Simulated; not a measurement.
Zero-point energy: PBE against PBE0 for 22 period-3 main-group species (kcal/mol; each level at its own relaxed geometries; where no basis is named, def2-TZVP; DFT functionals carry a dispersion term only where D3 is named).

```json
[
 {"species": "H6O3Si3, O[SiH2][SiH]1O[SiH2]O1 (C1), singlet", "quantity": "harmonic zero-point energy", "PBE": "40.95", "PBE0": "42.56", "PBE − PBE0": "-1.61"},
 {"species": "neopentasilane (SMILES [SiH3][Si]([SiH3])([SiH3])[SiH3]), singlet", "quantity": "harmonic zero-point energy", "PBE": "61.24", "PBE0": "63.20", "PBE − PBE0": "-1.96"},
 {"species": "H6O3Si2 (SMILES O[Si](O)(O)[SiH3]), singlet", "quantity": "harmonic zero-point energy", "PBE": "41.21", "PBE0": "42.71", "PBE − PBE0": "-1.50"},
 {"species": "ClH3O2Si2, bonds 1 Cl–Si, 1 H–O, 2 H–Si, 3 O–Si (C1), singlet", "quantity": "harmonic zero-point energy", "PBE": "22.35", "PBE0": "23.18", "PBE − PBE0": "-0.84"},
 {"species": "H4OSi3, bonds 4 H–Si, 2 O–Si, 2 Si–Si (C1), singlet", "quantity": "harmonic zero-point energy", "PBE": "22.98", "PBE0": "23.87", "PBE − PBE0": "-0.89"},
 {"species": "S(SiH3)2, singlet", "quantity": "harmonic zero-point energy", "PBE": "31.57", "PBE0": "32.60", "PBE − PBE0": "-1.03"},
 {"species": "isotetrasilane (SMILES [SiH3][SiH]([SiH3])[SiH3]), singlet", "quantity": "harmonic zero-point energy", "PBE": "50.69", "PBE0": "52.31", "PBE − PBE0": "-1.63"},
 {"species": "F2H2OSi2, F[Si]1(F)O[SiH2]1 (Cs), singlet", "quantity": "harmonic zero-point energy", "PBE": "16.85", "PBE0": "17.62", "PBE − PBE0": "-0.77"},
 {"species": "Al(Me)3(NH3), singlet", "quantity": "harmonic zero-point energy", "PBE": "88.32", "PBE0": "90.89", "PBE − PBE0": "-2.57"},
 {"species": "silole (SMILES C1=C[SiH2]C=C1), singlet", "quantity": "harmonic zero-point energy", "PBE": "49.76", "PBE0": "51.51", "PBE − PBE0": "-1.74"},
 {"species": "H2OSi3, O1[Si]2=[SiH][Si@@H]12 (C1), singlet", "quantity": "harmonic zero-point energy", "PBE": "12.92", "PBE0": "13.54", "PBE − PBE0": "-0.61"},
 {"species": "SiF3(OH), singlet", "quantity": "harmonic zero-point energy", "PBE": "14.28", "PBE0": "14.87", "PBE − PBE0": "-0.58"},
 {"species": "F3H3Si3, F[Si@H]1[SiH2][Si]1(F)F (C1), singlet", "quantity": "harmonic zero-point energy", "PBE": "21.05", "PBE0": "21.95", "PBE − PBE0": "-0.90"},
 {"species": "Al2H2O2, [O]1[AlH][O][AlH]1 (D2h), singlet", "quantity": "harmonic zero-point energy", "PBE": "13.75", "PBE0": "14.34", "PBE − PBE0": "-0.59"},
 {"species": "H8Si4 (SMILES [SiH2]1[SiH2][SiH2][SiH2]1), singlet", "quantity": "harmonic zero-point energy", "PBE": "41.19", "PBE0": "42.60", "PBE − PBE0": "-1.41"},
 {"species": "AlF2(OH), singlet", "quantity": "harmonic zero-point energy", "PBE": "11.49", "PBE0": "11.92", "PBE − PBE0": "-0.43"},
 {"species": "Al2(mu-OMe)2H4, singlet", "quantity": "harmonic zero-point energy", "PBE": "69.79", "PBE0": "72.08", "PBE − PBE0": "-2.29"},
 {"species": "SiO(OH)2, singlet", "quantity": "harmonic zero-point energy", "PBE": "20.04", "PBE0": "20.90", "PBE − PBE0": "-0.86"},
 {"species": "C2H7ClSi (SMILES CC[SiH2]Cl), singlet", "quantity": "harmonic zero-point energy", "PBE": "51.26", "PBE0": "52.83", "PBE − PBE0": "-1.57"},
 {"species": "FH5O2Si2 (SMILES O[SiH2][Si@H](O)F), singlet", "quantity": "harmonic zero-point energy", "PBE": "35.08", "PBE0": "36.40", "PBE − PBE0": "-1.32"},
 {"species": "Al(Me)(OH)2, singlet", "quantity": "harmonic zero-point energy", "PBE": "38.40", "PBE0": "39.61", "PBE − PBE0": "-1.21"},
 {"species": "[C4H5Si]+, singlet", "quantity": "harmonic zero-point energy", "PBE": "41.79", "PBE0": "43.29", "PBE − PBE0": "-1.49"}
]
```

Over these rows PBE lies above PBE0 in 0 and below it in 22. Mean signed difference -1.26 kcal/mol (median -1.26), mean absolute 1.26 kcal/mol. Range: -2.57 (Al(Me)3(NH3), singlet) to -0.43 (AlF2(OH), singlet); the mean absolute value is 3.4 % of the mean PBE0 value.

PBE0 is itself an approximate functional, so these are differences between two approximations. How the rows were picked: each rests on the lowest structure that PBE0 found for a species, here main-group singlets alone, and only if it has the bonds drawn (isomer and cluster sets apart). 109 such values of this class stand on points that pass the checks (modes over 15 cm⁻¹, clear bonding, no singlet with degenerate open orbitals and, where defined, T1 under 0.022 for singlets or 0.03 for open shells and <S²> within 0.1 of the pure value); species with a large T1 in CCSD(T) are not taken. For 104 of them PBE reaches like points (same bonds, angles within 12°, torsions within 30°, angle sums at three-coordinate atoms within 8°) that pass too; the other 5 are left out, so the spread may be understated. These 22, one a species, are a random draw from those not tabulated elsewhere. Differences are taken before rounding.
